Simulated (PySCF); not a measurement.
Gas-phase reaction: (CH3)2SiH2 + C2H4O (ethylene oxide) → Si + 2 CH3 + C2H5OH

Method: PySCF energies plus ideal-gas RRHO corrections (1 bar). S°(298 K) at PBE0/def2-TZVP differs from the NASA 1993 table for C2H5OH (-11 J/mol/K); whether the harmonic model or the table's entry is off was not settled. † marks an energy on the PBE0/def2-TZVP geometry and frequencies; other levels use their own. 6-31G* has spherical d functions here. Open shells (unrestricted): Si (multiplicity 3, electronic degeneracy 9), CH3 (multiplicity 2); the rest are closed-shell singlets. Spin-orbit splitting is ignored; it lowers the true energy and changes the entropy of Si. B3LYP is the form with VWN-RPA correlation. No R ln 2 is added for the mirror-image form of C2H5OH. The harmonic model lacks anharmonicity and excited electronic states, which grow with temperature; levels with a mode under 35 cm⁻¹ are left out. Internal rotation in (CH3)2SiH2, C2H5OH is treated as a harmonic vibration of one conformer, which makes the entropy rough.

| level | ΔE electronic, kJ | ΔH°(298 K), kJ | ΔS°(298 K), J/K | ΔG°(1400 K), kJ |
|---|---|---|---|---|
| B3LYP/6-31G* | 635 | 626 | 288 | 219 |
| HF/6-31G* | 424 | 410 | 296 | -12 |
| HF/def2-TZVP† | 424 | 415 | 288 | 10 |
| M06-2X/def2-TZVP† | 680 | 672 | 288 | 266 |
| PBE/def2-SVP | 681 | 673 | 288 | 270 |
| PBE0/def2-QZVP† | 654 | 645 | 288 | 240 |
| PBE0/def2-SVP† | 659 | 651 | 288 | 246 |
| r2SCAN/def2-TZVP† | 646 | 637 | 288 | 232 |
| ωB97X-V/def2-TZVP† | 696 | 687 | 288 | 282 |
ΔH° is lowest at HF/6-31G* and highest at ωB97X-V/def2-TZVP†. No reference value is set beside these.
